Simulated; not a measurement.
# Gate voltage at the highest density: 1T-CaClI monolayer

A layer charged from one gate needs a voltage that grows with the carrier density; the slope is e over the total capacitance.

How it was computed: unnamed code, plane waves with PAW datasets (the program's set soft_2), LDA; isolated slab, charged sheet 5 Å from the outer atoms behind model barriers, atoms held, Fermi-Dirac smearing of 0.02585 eV. The voltage is that of the gate against the layer's Fermi level, from the uncharged case, which has a gap of 3.63 eV.

```tsv
run	added electrons (10¹³ per cm²)	gate voltage (V)
run 1	−1.00	−2.68
run 2	−2.00	−3.59
run 3	−4.00	−5.40
run 4	−7.00	−8.11
run 5	−11.00	?
```

Q: Estimate the withheld value from the rows shown.

A least-squares line through the 4 rows shown has slope 0.9048 and intercept −1.7782; no row lies more than 0.01 V off it. The capacitance is 1.602/0.9048 = 1.77 µF/cm², against 1.77 µF/cm² for plates 5 Å apart in vacuum. The intercept is mostly the shift of the Fermi level from inside the gap to the band edge. At −11.00 it gives 0.9048 × (−11.00) + (−1.7782) = −11.73 V, beyond the rows fitted. Rounding and scatter of the rows alone allow about ±0.012 V there.

The run itself gives −11.72 V: a miss of +0.01 V, or 0.1 % of the value. The line holds within the rounding of the rows.

**Limits.** The gates are model sheets, not atoms, and low densities sample few k-points. Spin-orbit coupling is left out, which changes the bands of elements this heavy.

Measured cost of this study's runs, whether or not they are used above (LDA, CaICl, 3 atoms, cutoff 420 eV), all on 4 threads of Intel Xeon 6975P-C (Granite Rapids), shared host:

| run | charge | k-mesh | wall time |
| --- | --- | --- | --- |
| cell relaxation | 0 | 12×12×1 | 16 s |
| SCF, bands and DOS | 0 | 42×42×1 | 41 s |
| SCF and bands | +0.015002 | 42×42×1 | 45 s |
| SCF and bands | +0.030003 | 42×42×1 | 46 s |
| SCF and bands | +0.060006 | 42×42×1 | 45 s |
| SCF and bands | +0.105011 | 42×42×1 | 44 s |
| SCF and bands | +0.165017 | 42×42×1 | 45 s |
| SCF, bands and DOS | -0.030003 | 42×42×1 | 48 s |
| SCF, bands and DOS | -0.090009 | 42×42×1 | 48 s |

[Logs are printed without paths, hosts, clocks, repeated set-up lines and the standing remarks that a program may print on its own settings, such as how far it seeks lower states.]
